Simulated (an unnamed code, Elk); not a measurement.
An Elk input for a self-consistent single point of Lu₃Si (P1, 4 atoms in the cell) (DFT, LDA (PW92), all-electron FP-LAPW, Elk's shipped species files, LAPW+lo basis):

```
tasks
  0

xctype
  3

rgkmax
  8.0

gmaxvr
  16.0

nxoapwlo
  1

rmtscf
  0.98

stype
  0

swidth
  0.00183747

avec
   -4.1471268127    4.1471268127    9.3687424512
    4.1471268127   -4.1471268127    9.3687424512
    4.1471268127    4.1471268127   -9.3687424512

sppath
  './'

atoms
  2   : nspecies
  'Lu.in'   : spfname
  3   : natoms; atposl, bfcmt below
  0.7464460000  0.2478850000  0.4967840000    0.0 0.0 0.0
  0.2456060000  0.7517170000  0.5006010000    0.0 0.0 0.0
  0.5013190000  0.4984960000  -0.0009560000    0.0 0.0 0.0
  'Si.in'   : spfname
  1   : natoms; atposl, bfcmt below
  0.0066300000  0.0019020000  0.0035700000    0.0 0.0 0.0

ngridk
  4 4 5
```

Task: Translate this input to the unnamed code.

Result: This is the input that was run; spellings and numerical settings could be chosen otherwise.

Input for the unnamed code:
```yaml
crystal:
  lattice:
    - [-2.194565, 2.194565, 4.957725]
    - [2.194565, -2.194565, 4.957725]
    - [2.194565, 2.194565, -4.957725]
  atoms:
    - { symbol: Lu, position: [0.746446, 0.247885, 0.496784] }
    - { symbol: Lu, position: [0.245606, 0.751717, 0.500601] }
    - { symbol: Lu, position: [0.501319, 0.498496, -0.000956] }
    - { symbol: Si, position: [0.006630, 0.001902, 0.003570] }
basis:
  ecutwfc: 420.0
kpoints:
  mp_grid:
    grid: [4, 4, 5]
hamiltonian:
  xc: lda
  pseudopotentials:
    paw: { folder: ./paw }
    kind: paw
scf:
  occupations:
    method: gaussian
    width: 0.05
output:
  forces: true
  eigenvalues: true
  stress: true
```

Basis, cutoffs, solver keys and any potentials are the target program's own. This input uses DFT, LDA (PW92), plane waves, PAW files made with PBE. LDA parametrisations can differ slightly between programs.

The starting cell comes from a database of computed structures (which also holds hypothetical and non-ambient phases and stackings), without a prior relaxation at this level. Its atoms were displaced at random from the sites of space group no. 139.
